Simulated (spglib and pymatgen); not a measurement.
Space group P6/mmm (No. 191); a = b = 5.047 Å, c = 8.148 Å, α = β = 90.00°, γ = 120.00°

```tsv
atom	site	symmetry	x	y	z
Hf	1a	6/mmm	0.0000	0.0000	0.0000
Fe	6i	2mm	0.5000	0.5000	0.2491
Ge	2e	6mm	0.0000	0.0000	0.3422
Ge	2c	-6m2	0.3333	0.6667	0.0000
Ge	2d	-6m2	0.3333	0.6667	0.5000
```

Q: Which lines does a powder of this crystal give with neutron radiation (λ = 1.5401 Å)?

A: Simulated powder pattern, neutron, λ = 1.5401 Å (kinematic, ideal powder, no thermal factors, coherent scattering alone; the 30 strongest lines at most, above 1 %, up to 2θ = 90°):

```json
[
 {"2θ (°)": "20.29", "d (Å)": "4.371", "I/Imax (%)": "5.8", "hkl": "(1 0 -1 0)"},
 {"2θ (°)": "21.79", "d (Å)": "4.074", "I/Imax (%)": "7.0", "hkl": "(0002)"},
 {"2θ (°)": "32.94", "d (Å)": "2.716", "I/Imax (%)": "3.2", "hkl": "(0003)"},
 {"2θ (°)": "35.53", "d (Å)": "2.524", "I/Imax (%)": "23", "hkl": "(1 1 -2 0)"},
 {"2θ (°)": "39.00", "d (Å)": "2.307", "I/Imax (%)": "16", "hkl": "(1 0 -1 3)"},
 {"2θ (°)": "41.26", "d (Å)": "2.186", "I/Imax (%)": "51", "hkl": "(2 0 -2 0)"},
 {"2θ (°)": "42.07", "d (Å)": "2.145", "I/Imax (%)": "66", "hkl": "(1 1 -2 2)"},
 {"2θ (°)": "44.42", "d (Å)": "2.037", "I/Imax (%)": "26", "hkl": "(0004)"},
 {"2θ (°)": "47.14", "d (Å)": "1.926", "I/Imax (%)": "100", "hkl": "(2 0 -2 2)"},
 {"2θ (°)": "49.23", "d (Å)": "1.849", "I/Imax (%)": "10", "hkl": "(1 1 -2 3)"},
 {"2θ (°)": "49.30", "d (Å)": "1.846", "I/Imax (%)": "27", "hkl": "(1 0 -1 4)"},
 {"2θ (°)": "53.78", "d (Å)": "1.703", "I/Imax (%)": "8.1", "hkl": "(2 0 -2 3)"},
 {"2θ (°)": "55.56", "d (Å)": "1.652", "I/Imax (%)": "1.8", "hkl": "(2 1 -3 0)"},
 {"2θ (°)": "58.13", "d (Å)": "1.585", "I/Imax (%)": "1.5", "hkl": "(1 1 -2 4)"},
 {"2θ (°)": "62.23", "d (Å)": "1.490", "I/Imax (%)": "17", "hkl": "(2 0 -2 4)"},
 {"2θ (°)": "63.81", "d (Å)": "1.457", "I/Imax (%)": "8.6", "hkl": "(3 0 -3 0)"},
 {"2θ (°)": "66.12", "d (Å)": "1.412", "I/Imax (%)": "13", "hkl": "(2 1 -3 3)"},
 {"2θ (°)": "68.29", "d (Å)": "1.372", "I/Imax (%)": "30", "hkl": "(3 0 -3 2)"},
 {"2θ (°)": "72.85", "d (Å)": "1.297", "I/Imax (%)": "6.6", "hkl": "(1 0 -1 6)"},
 {"2θ (°)": "73.70", "d (Å)": "1.284", "I/Imax (%)": "5.7", "hkl": "(3 0 -3 3)"},
 {"2θ (°)": "73.76", "d (Å)": "1.283", "I/Imax (%)": "29", "hkl": "(2 1 -3 4)"},
 {"2θ (°)": "75.22", "d (Å)": "1.262", "I/Imax (%)": "62", "hkl": "(2 2 -4 0)"},
 {"2θ (°)": "78.87", "d (Å)": "1.212", "I/Imax (%)": "1.1", "hkl": "(3 1 -4 0)"},
 {"2θ (°)": "79.41", "d (Å)": "1.205", "I/Imax (%)": "4.7", "hkl": "(2 2 -4 2)"},
 {"2θ (°)": "80.17", "d (Å)": "1.196", "I/Imax (%)": "50", "hkl": "(1 1 -2 6)"},
 {"2θ (°)": "83.76", "d (Å)": "1.153", "I/Imax (%)": "21", "hkl": "(2 0 -2 6)"},
 {"2θ (°)": "84.58", "d (Å)": "1.144", "I/Imax (%)": "4.4", "hkl": "(2 2 -4 3)"},
 {"2θ (°)": "88.15", "d (Å)": "1.107", "I/Imax (%)": "9.5", "hkl": "(3 1 -4 3)"},
 {"2θ (°)": "89.60", "d (Å)": "1.093", "I/Imax (%)": "17", "hkl": "(4 0 -4 0)"}
]
```

The structure is the DFT-relaxed one (GGA, GGA+U or r2SCAN) of Materials Project entry mp-19725. (spglib and pymatgen; tolerance 0.01 Å.)
